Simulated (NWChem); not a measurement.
Molecule: C3H5BF2; SMILES C=CCB(F)F

```xyz
11

B     -0.0104     1.0369    -0.0270
C     -0.6519    -0.3240    -0.4619
C      0.2236    -1.5230    -0.2787
C     -0.0829    -2.5964     0.4511
H     -0.8868    -0.1868    -1.5383
H     -1.6278    -0.4478     0.0345
H      1.1977    -1.4888    -0.7821
H     -1.0400    -2.6797     0.9768
H      0.6133    -3.4329     0.5515
F      1.2968     1.2064     0.0542
F     -0.7566     2.0949     0.2380
```
Atoms are numbered in this order, from 1.

Results from NWChem. Pople sets run with spherical d functions. All runs use the structure optimised with PBE0/def2-SVP.

Problem. Taking CAM-B3LYP/6-311++G** as the yardstick, which of these has the fewest basis functions while keeping “dipole (D)” within 0.1 D of it: CAM-B3LYP/STO-3G; CAM-B3LYP/3-21G; CAM-B3LYP/6-31+G*; CAM-B3LYP/6-311G**; CAM-B3LYP/6-31G*?

Solution. CAM-B3LYP/6-31+G* (a larger set in the list lies outside the tolerance).
```tsv
level	basis functions	dipole (D)	relative time (rough)
CAM-B3LYP/STO-3G	35	0.38	1
CAM-B3LYP/3-21G	64	1.34	3
CAM-B3LYP/6-31G*	94	1.17	10
CAM-B3LYP/6-31+G*	118	1.47	30
CAM-B3LYP/6-311G**	138	1.33	30
CAM-B3LYP/6-311++G**	167	1.48	80
```

The yardstick is one finite set, not the basis-set limit.
